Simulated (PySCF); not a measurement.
Gas-phase reaction: SnF2 + 2 H2 = SnH4 + 2 F

Computed with PySCF and rigid-rotor harmonic-oscillator thermochemistry at 1 bar. † marks an energy on the PBE0/def2-TZVP geometry and frequencies. MP2 and CCSD(T) freeze the core. Open shells (unrestricted): F (multiplicity 2, electronic degeneracy 6); the rest are closed-shell singlets. Spin-orbit splitting is ignored; it lowers the true energy and changes the entropy of F. B3LYP is the form with VWN-RPA correlation. Sn: scalar-relativistic def2 core potential, no spin-orbit coupling. MP2 isn't extrapolated to the basis-set limit; its ΔH°(298 K) is 787.0 kJ in def2-SVP and 867.0 kJ in def2-TZVPP. CCSD(T) isn't extrapolated to the basis-set limit; its ΔH°(298 K) is 728.9 kJ in def2-SVP and 790.0 kJ in def2-TZVPP. The harmonic model lacks anharmonicity and excited electronic states, which grow with temperature; levels with a mode under 35 cm⁻¹ are left out.

```json
[
 {"level": "B3LYP/def2-TZVP†", "ΔE electronic, kJ": "839", "ΔH°(298 K), kJ": "840", "ΔS°(298 K), J/K": "7", "ΔG°(1600 K), kJ": "831"},
 {"level": "BLYP/def2-TZVP†", "ΔE electronic, kJ": "893", "ΔH°(298 K), kJ": "894", "ΔS°(298 K), J/K": "7", "ΔG°(1600 K), kJ": "885"},
 {"level": "CCSD(T)/def2-SVP†", "ΔE electronic, kJ": "728", "ΔH°(298 K), kJ": "729", "ΔS°(298 K), J/K": "7", "ΔG°(1600 K), kJ": "720"},
 {"level": "CCSD(T)/def2-TZVPP†", "ΔE electronic, kJ": "789", "ΔH°(298 K), kJ": "790", "ΔS°(298 K), J/K": "7", "ΔG°(1600 K), kJ": "781"},
 {"level": "MP2/def2-SVP†", "ΔE electronic, kJ": "786", "ΔH°(298 K), kJ": "787", "ΔS°(298 K), J/K": "7", "ΔG°(1600 K), kJ": "778"},
 {"level": "MP2/def2-TZVPP†", "ΔE electronic, kJ": "866", "ΔH°(298 K), kJ": "867", "ΔS°(298 K), J/K": "7", "ΔG°(1600 K), kJ": "858"},
 {"level": "PBE0/def2-QZVP†", "ΔE electronic, kJ": "805", "ΔH°(298 K), kJ": "806", "ΔS°(298 K), J/K": "7", "ΔG°(1600 K), kJ": "797"},
 {"level": "ωB97M-V/def2-TZVP†", "ΔE electronic, kJ": "819", "ΔH°(298 K), kJ": "821", "ΔS°(298 K), J/K": "7", "ΔG°(1600 K), kJ": "812"}
]
```
ΔH° is lowest at CCSD(T)/def2-SVP† and highest at BLYP/def2-TZVP†. No reference value is set beside these.
